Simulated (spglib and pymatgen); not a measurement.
Input:

```
CELL_PARAMETERS angstrom
      4.73404    -7.15100     0.00000
      4.73404     7.15100     0.00000
     -0.73058     0.00000     4.87135
ATOMIC_POSITIONS crystal
  Ta 0.79568 0.20432 0.50000
  Ta 0.20432 0.79568 0.50000
  Ta 0.26104 0.26104 0.24306
  Ta 0.73896 0.73896 0.75694
  F  0.53224 0.72658 0.85455
  F  0.46776 0.27342 0.14545
  F  0.27342 0.46776 0.14545
  F  0.72658 0.53224 0.85455
  F  0.65329 0.65329 0.38678
  F  0.34671 0.34671 0.61322
  F  0.78156 0.97340 0.61998
  F  0.21844 0.02660 0.38002
  F  0.02660 0.21844 0.38002
  F  0.97340 0.78156 0.61998
  F  0.12761 0.12761 0.92240
  F  0.87239 0.87239 0.07760
  F  0.41085 0.83145 0.37452
  F  0.58915 0.16855 0.62548
  F  0.16855 0.58915 0.62548
  F  0.83145 0.41085 0.37452
  F  0.70057 0.07407 0.15754
  F  0.29943 0.92593 0.84246
  F  0.92593 0.29943 0.84246
  F  0.07407 0.70057 0.15754
```

### Question
Find the space group, the conventional cell and the occupied Wyckoff positions.

### Answer
Monoclinic, point group 2/m, Pearson symbol mS48; the primitive cell holds 24 atoms. Sites, in one of the equivalent choices of origin:

Space group C2/m (No. 12); a = 9.4681 Å, b = 14.3020 Å, c = 4.9258 Å, α = γ = 90.00°, β = 98.53°

```tsv
atom	site	symmetry	x	y	z
Ta	4h	2	0.5000	0.2957	0.5000
Ta	4i	m	0.2610	0.0000	0.2431
F	8j	1	0.3706	0.0972	0.1455
F	4i	m	0.3467	0.0000	0.6132
F	8j	1	0.1225	0.0959	0.3800
F	4i	m	0.3724	0.5000	0.0776
F	8j	1	0.1211	0.2897	0.3745
F	8j	1	0.3873	0.3133	0.1575
```

The structure is the DFT-relaxed one (GGA, GGA+U or r2SCAN) of Materials Project entry mp-561197. Worked out with spglib and pymatgen to 0.01 Å.
